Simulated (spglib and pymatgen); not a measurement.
This cell was written in a non-standard basis with a shifted origin.

```
CELL_PARAMETERS angstrom
     -6.52796    -3.56094     4.47812
     -5.72085    -6.40730     1.25158
     -1.83997    -8.42048     1.02863
ATOMIC_POSITIONS crystal
  Cu 0.48739 0.25279 0.22651
  Ga 0.91632 0.82386 0.65544
  Ga 0.66837 0.73848 0.07415
  Ga 0.10801 0.29884 0.51379
  Sm 0.02517 0.04834 0.09762
  Sm 0.55665 0.51686 0.62910
```

Q: Find the space group, the conventional cell and the occupied Wyckoff positions.

A: Trigonal, point group 3m, Pearson symbol hP6; the primitive cell holds 6 atoms. Sites, in one of the equivalent choices of origin:

Space group P3m1 (No. 156); a = 4.378 Å, b = 4.378 Å, c = 7.496 Å, α = 90.00°, β = 90.00°, γ = 120.00°

| atom | site | symmetry | x | y | z |
|---|---|---|---|---|---|
| Sm | 1b | 3m. | 0.3333 | 0.6667 | 0.7315 |
| Sm | 1b | 3m. | 0.3333 | 0.6667 | 0.2630 |
| Ga | 1c | 3m. | 0.6667 | 0.3333 | 0.4810 |
| Ga | 1c | 3m. | 0.6667 | 0.3333 | 0.0414 |
| Ga | 1a | 3m. | 0.0000 | 0.0000 | 0.9560 |
| Cu | 1a | 3m. | 0.0000 | 0.0000 | 0.5271 |

The structure is the DFT-relaxed one (GGA, GGA+U or r2SCAN) of Materials Project entry mp-1219195. Analysis: spglib and pymatgen, 0.01 Å.
